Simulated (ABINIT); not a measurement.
## Predicting one run from its neighbours: the energy against the cutoff, KI (I4mm, 2 atoms in the cell)

```yaml
crystal:
  lattice:
    - [0.00000, 3.51733, 3.51733]
    - [3.51733, 0.00000, 3.51733]
    - [3.51733, 3.51733, 0.00000]
  atoms:
    - { symbol: K, position: [0.00711, 0.00711, 0.99289] }
    - { symbol: I, position: [0.50000, 0.50000, 0.50000] }
```

Level of theory: LDA (PW92), norm-conserving pseudopotentials (PseudoDojo nc-sr-04 LDA standard) (plane waves; ABINIT).

Base settings: pseudos = [K.upf, I.upf]; ecut = 36 Ha; ixc = 7; occopt = 3; tsmear = 0.05 eV; ngkpt = 2 2 2; nshiftk = 1; shiftk = 0 0 0; potentials = PseudoDojo nc-sr-04 LDA standard; nband = 13.

The last step of the ladder, which sets the zero, is ecut = 86 Ha.

The starting cell has typed, rounded lattice constants, without a prior relaxation at this level. Its lattice was rescaled by up to half a per cent. One atom was moved a little off its site on purpose.

An empirical form for the window shown: the miss falls exponentially with the largest wave vector, which goes as √cutoff: ln(ΔF) = a + b·√cutoff.

| ecut | √cutoff (√Ha) | F less the last step's (meV/atom) | ln of it |
|---|---|---|---|
| 13 Ha | 3.606 | 1193.50 | 7.085 |
| 14 Ha | 3.742 | ? | ? |
| 16 Ha | 4.000 | 541.31 | 6.294 |
| 18 Ha | 4.243 | 316.35 | 5.757 |
| 20 Ha | 4.472 | 184.36 | 5.217 |

Question: Fit the line to the 4 rows given and predict the withheld one.

Answer: Means: x̄ = 4.0803, ȳ = 6.0882. Σ(x − x̄)(y − ȳ) = -0.8844 and Σ(x − x̄)² = 0.4113, so b = -2.150 and a = ȳ − b·x̄ = 14.861; ΔF halves for each 0.32 in √cutoff. The largest residual of the fitted rows is 0.033. At x = 3.742 the line gives 6.816, that is 912 meV/atom. The run gave 904.09 meV/atom, a miss of 7.91 meV/atom (1 %). The table is a window of a longer ladder. The rows were chosen because the form fits them, the withheld one included, so this shows the method and is no test of the form.

Left out of this page: 10 runs of the series outside the window shown, repeating another row's setting, or not comparable.
